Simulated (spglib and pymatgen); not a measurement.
Space group I4/mcm (No. 140); a = b = 5.3482 Å, c = 7.4078 Å, α = β = γ = 90.00°

| atom | site | symmetry | x | y | z |
|---|---|---|---|---|---|
| Ca | 4a | 422 | 0.0000 | 0.0000 | 0.2500 |
| B | 8h | m.2m | 0.3615 | 0.1385 | 0.0000 |
| C | 8h | m.2m | 0.1596 | 0.3404 | 0.0000 |

Problem. List all atoms of the conventional cell.

Solution. 20 atoms, in fractional coordinates:

```csv
atom,x,y,z
Ca,0.0000,0.0000,0.2500
Ca,0.0000,0.0000,0.7500
Ca,0.5000,0.5000,0.2500
Ca,0.5000,0.5000,0.7500
B,0.1385,0.3615,0.5000
B,0.1385,0.6385,0.0000
B,0.3615,0.1385,0.0000
B,0.3615,0.8615,0.5000
B,0.6385,0.1385,0.5000
B,0.6385,0.8615,0.0000
B,0.8615,0.3615,0.0000
B,0.8615,0.6385,0.5000
C,0.1596,0.3404,0.0000
C,0.1596,0.6596,0.5000
C,0.3404,0.1596,0.5000
C,0.3404,0.8404,0.0000
C,0.6596,0.1596,0.0000
C,0.6596,0.8404,0.5000
C,0.8404,0.3404,0.5000
C,0.8404,0.6596,0.0000
```

The structure is the DFT-relaxed one (GGA, GGA+U or r2SCAN) of Materials Project entry mp-10289. By spglib and pymatgen, symprec 0.01 Å.
